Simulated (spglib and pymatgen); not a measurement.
```cif
data_H4Nd2Ni2Sn2
_chemical_formula_sum 'Nd2 Ni2 Sn2 H4'
_space_group_name_H-M_alt 'P63/mmc'
_space_group_IT_number 194
_space_group_name_Hall '-P 6c 2c'
_cell_length_a 4.39564
_cell_length_b 4.39564
_cell_length_c 8.49647
_cell_angle_alpha 90.000
_cell_angle_beta 90.000
_cell_angle_gamma 120.000
loop_
_atom_site_label
_atom_site_type_symbol
_atom_site_symmetry_multiplicity
_atom_site_Wyckoff_symbol
_atom_site_fract_x
_atom_site_fract_y
_atom_site_fract_z
_atom_site_occupancy
Nd1 Nd 2 a 0.00000 0.00000 0.00000 1
Ni1 Ni 2 d 0.66667 0.33333 0.25000 1
Sn1 Sn 2 c 0.33333 0.66667 0.25000 1
H1 H 4 f 0.66667 0.33333 0.06191 1
```

**Question.** Describe the stacking of atomic layers parallel to (001) and the surface mesh of an ideal cut.

**Answer.** Surface mesh 4.396 Å × 4.396 Å, angle 120.0°, area 16.73 Å². The stacking repeats (up to a lateral shift) every 8.496 Å. Layers (atoms within 0.1 Å grouped), per mesh:

```tsv
layer	height (Å)	atoms	gap to next (Å)
1	0.00	H	0.53
2	0.53	Nd	0.53
3	1.05	H	1.60
4	2.65	Ni Sn	1.60
5	4.25	H	0.53
6	4.77	Nd	0.53
7	5.30	H	1.60
8	6.90	Ni Sn	1.60
```

Structure: Materials Project mp-510582, relaxed with DFT. Worked out with spglib and pymatgen to 0.01 Å.
